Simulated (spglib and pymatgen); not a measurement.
Cs$_{2}$HgI$_{4}$ in P2₁/m

```cif
data_Cs4Hg2I8
_chemical_formula_sum 'Cs4 Hg2 I8'
_space_group_name_H-M_alt 'P21/m'
_space_group_IT_number 11
_space_group_name_Hall '-P 2yb'
_cell_length_a 8.06544
_cell_length_b 8.47943
_cell_length_c 11.05867
_cell_angle_alpha 90.000
_cell_angle_beta 109.966
_cell_angle_gamma 90.000
loop_
_space_group_symop_operation_xyz
  'x, y, z'
  '-x, -y, -z'
  '-x, y+1/2, -z'
  'x, -y+1/2, z'
loop_
_atom_site_label
_atom_site_type_symbol
_atom_site_symmetry_multiplicity
_atom_site_Wyckoff_symbol
_atom_site_fract_x
_atom_site_fract_y
_atom_site_fract_z
_atom_site_occupancy
Cs1 Cs 2 e 0.20157 0.25000 0.54141 1
Cs2 Cs 2 e 0.28720 0.25000 0.08446 1
Hg1 Hg 2 e 0.19626 0.75000 0.28352 1
I1 I 4 f 0.96630 0.01296 0.22307 1
I2 I 2 e 0.41436 0.75000 0.13299 1
I3 I 2 e 0.63053 0.25000 0.44476 1
```

Q: How many optical modes are there at Γ, of which symmetry, and which show in IR and Raman spectra?

A: Point group 2/m, 14 atoms in the primitive cell, 42 modes. Γ = 13Ag + 8Bg + 8Au + 13Bu. Acoustic: Au + 2Bu. IR active: 7Au + 11Bu. Raman active: 13Ag + 8Bg. Silent: none. (Labels as in phonopy's character tables, standard setting.)

Q: State what symmetry allows for the dielectric, piezoelectric and elastic tensors.

A: 
- Point group: 2/m
- Centre of inversion: yes
- Chiral (Sohncke) group: no
- Spontaneous polarisation: forbidden
- Dielectric tensor: 4 independent; non-zero ε11, ε22, ε33, ε13
- Piezoelectric tensor: all zero
- Elastic tensor: 13 independent; non-zero C11, C12, C13, C15, C22, C23, C25, C33, C35, C44, C46, C55, C66

(Cartesian frame: b along y, a along x; Voigt indices.)

Structure: Materials Project mp-28421, relaxed with DFT. Worked out with spglib and pymatgen to 0.01 Å.
